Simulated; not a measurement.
Diatomics of Na, each in the spin that came lowest. No spin–orbit coupling or, up to Kr, relativity; singlets restricted; seven-point fits.

The comparison level is CCSD(T)/def2-QZVPP. Frozen inner cores. It has limits of its own.

Codes: unnamed code.

| system | CAM-B3LYP/def2-TZVPP | BHLYP/def2-TZVPP | wB97X-V/def2-TZVPP | PBE/def2-TZVPP | CCSD(T)/def2-QZVPP |
|---|---|---|---|---|---|
| NaLi (2S+1 = 1) | 2.860 | 2.891 | 2.903 | 2.927 | 2.889 |
| NaC (2S+1 = 4) | 2.212 | 2.216 | 2.227 | 2.249 | 2.229 |
| Na2 (2S+1 = 1) | 3.012 | 3.054 | 3.074 | 3.094 | … |
| NaCl (2S+1 = 1) | 2.347 | 2.352 | 2.361 | 2.367 | 2.364 |
| NaF (2S+1 = 1) | 1.914 | 1.909 | 1.929 | 1.940 | … |

Question: Values are the bond length r_e in Å. Complete the blanks.

Answer: 
- Na2 (2S+1 = 1), CCSD(T)/def2-QZVPP: 3.056
- NaF (2S+1 = 1), CCSD(T)/def2-QZVPP: 1.930

Coupled-cluster runs raised doubts (unstable or contaminated determinant, T1, other roots) for NaLi (2S+1 = 1), Na2 (2S+1 = 1).
